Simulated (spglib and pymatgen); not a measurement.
```cif
data_Rh4Sr8
_chemical_formula_sum 'Sr8 Rh4'
_space_group_name_H-M_alt 'Fm-3m'
_space_group_IT_number 225
_space_group_name_Hall '-F 4 2 3'
_cell_length_a 7.30191
_cell_length_b 7.30191
_cell_length_c 7.30191
_cell_angle_alpha 90.000
_cell_angle_beta 90.000
_cell_angle_gamma 90.000
loop_
_atom_site_label
_atom_site_type_symbol
_atom_site_symmetry_multiplicity
_atom_site_Wyckoff_symbol
_atom_site_fract_x
_atom_site_fract_y
_atom_site_fract_z
_atom_site_occupancy
Sr1 Sr 8 c 0.25000 0.25000 0.25000 1
Rh1 Rh 4 a 0.00000 0.00000 0.00000 1
```

Which lines does a powder of this crystal give with Co Kα radiation (λ = 1.79026 Å)?

Simulated powder pattern, Co Kα, λ = 1.79026 Å (kinematic, ideal powder, no thermal factors, no anomalous dispersion; the 30 strongest lines at most, above 1 %, up to 2θ = 90°):

```tsv
2θ (°)	d (Å)	I/Imax (%)	hkl
24.52	4.216	35	(111)
28.38	3.651	7.6	(200)
40.58	2.582	100	(220)
47.98	2.202	17	(311)
50.26	2.108	2.3	(222)
58.73	1.825	17	(400)
64.60	1.675	7.1	(331)
66.49	1.633	3.1	(420)
73.82	1.490	35	(422)
79.14	1.405	5.3	(511)+(333)
87.81	1.291	12	(440)
```

Structure: Materials Project mp-1063245, relaxed with DFT. Analysis: spglib and pymatgen, 0.01 Å.
